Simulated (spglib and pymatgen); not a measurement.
Simulated powder pattern, Fe Kα, λ = 1.93735 Å (kinematic, ideal powder, no thermal factors, no anomalous dispersion; the 14 strongest lines at most, above 1 %, up to 2θ = 90°):

```tsv
2θ (°)	I/Imax (%)
30.77	32
34.09	71
38.62	100
53.58	38
57.90	33
63.07	16
64.08	7.1
67.00	25
68.92	11
71.78	18
82.81	12
85.55	8.6
```

Pick the candidate that matches the pattern.
A) As2S3, P2₁/c (No. 14), a = 4.4718 Å, b = 10.0422 Å, c = 12.1989 Å, α = γ = 90.00°, β = 110.99°
B) Sb2S3, Pnma (No. 62), a = 11.8001 Å, b = 3.8447 Å, c = 11.3671 Å, α = β = γ = 90.00°
C) SiS2, P2₁/c (No. 14), a = 7.4453 Å, b = 7.6284 Å, c = 15.0985 Å, α = γ = 90.00°, β = 101.88°
D) TlS, R-3m, hexagonal axes (No. 166), a = b = 4.0027 Å, c = 21.9106 Å, α = β = 90.00°, γ = 120.00°

D, TlS, R-3m, hexagonal axes (No. 166), a = b = 4.0027 Å, c = 21.9106 Å, α = β = 90.00°, γ = 120.00°

Other candidates: SiS2, DFT-relaxed, Materials Project mp-1194773; Sb2S3, DFT-relaxed, Materials Project mp-2809; As2S3, DFT-relaxed, Materials Project mp-641.

Structure: Materials Project mp-998912, relaxed with DFT. By spglib and pymatgen, symprec 0.01 Å.
